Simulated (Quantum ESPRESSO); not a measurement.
```
CELL_PARAMETERS angstrom
      0.00000     5.19068     5.19068
      5.19068     0.00000     5.19068
      5.19068     5.19068     0.00000
ATOMIC_POSITIONS crystal
  Rb 0.75000 0.75000 0.75000
  Rb 0.25000 0.25000 0.25000
  Na 0.50000 0.50000 0.50000
  Sc 0.00000 0.00000 0.00000
  Cl 0.76058 0.23942 0.23942
  Cl 0.23942 0.76058 0.76058
  Cl 0.23942 0.76058 0.23942
  Cl 0.76058 0.23942 0.76058
  Cl 0.23942 0.23942 0.76058
  Cl 0.76058 0.76058 0.23942
```
The geometry is a computed Materials Project entry, not a measured one. It is Rb2NaScCl6 in Fm-3m; whether this form has been observed was not checked. Stability against distortions was not tested. The run has no spin polarisation.

A lattice sum over point charges, one formal value an element (Rb +1, Na +1, Sc +3, Cl -1), with no Sternheimer factor, costs far less than a self-consistent run. Taken along the main axis of each site's self-consistent tensor, it gives:

```tsv
site	V along that axis, point charges (a.u.)
Cl (atoms 5, 6, 7, 8, 9, 10)	0.050
```

Task: How do the values of a PBE PAW density (pw.x of a modified build of Quantum ESPRESSO, JTH datasets) with the all-electron reconstruction of Petrilli and co-workers compare?

Result: 
| site | Vzz, PAW (a.u.) | PAW over point charges |
|---|---|---|
| Cl | 0.541 | 11 |
  Cores are frozen. Against all-electron runs on small test molecules, this scheme's |Vzz| missed by −3 to −9 % on Cl.
